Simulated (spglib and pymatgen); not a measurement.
Space group Cmcm (No. 63); a = 6.815 Å, b = 12.554 Å, c = 5.337 Å, α = 90.00°, β = 90.00°, γ = 90.00°

```json
[
 {"atom": "Sr", "site": "4c", "symmetry": "m2m", "x": "0.0000", "y": "0.6661", "z": "0.2500"},
 {"atom": "Hg", "site": "8g", "symmetry": "..m", "x": "0.2676", "y": "0.4222", "z": "0.2500"},
 {"atom": "Hg", "site": "4c", "symmetry": "m2m", "x": "0.0000", "y": "0.1572", "z": "0.2500"}
]
```

**Question.** Expand the sites to the full conventional cell.

**Answer.** 16 atoms, in fractional coordinates:

| atom | x | y | z |
|---|---|---|---|
| Sr | 0.0000 | 0.3339 | 0.7500 |
| Sr | 0.0000 | 0.6661 | 0.2500 |
| Sr | 0.5000 | 0.1661 | 0.2500 |
| Sr | 0.5000 | 0.8339 | 0.7500 |
| Hg | 0.2324 | 0.0778 | 0.7500 |
| Hg | 0.2324 | 0.9222 | 0.2500 |
| Hg | 0.2676 | 0.4222 | 0.2500 |
| Hg | 0.2676 | 0.5778 | 0.7500 |
| Hg | 0.7324 | 0.4222 | 0.2500 |
| Hg | 0.7324 | 0.5778 | 0.7500 |
| Hg | 0.7676 | 0.0778 | 0.7500 |
| Hg | 0.7676 | 0.9222 | 0.2500 |
| Hg | 0.0000 | 0.1572 | 0.2500 |
| Hg | 0.0000 | 0.8428 | 0.7500 |
| Hg | 0.5000 | 0.3428 | 0.7500 |
| Hg | 0.5000 | 0.6572 | 0.2500 |

Structure: Materials Project mp-1080094, relaxed with DFT. Analysis: spglib and pymatgen, 0.01 Å.
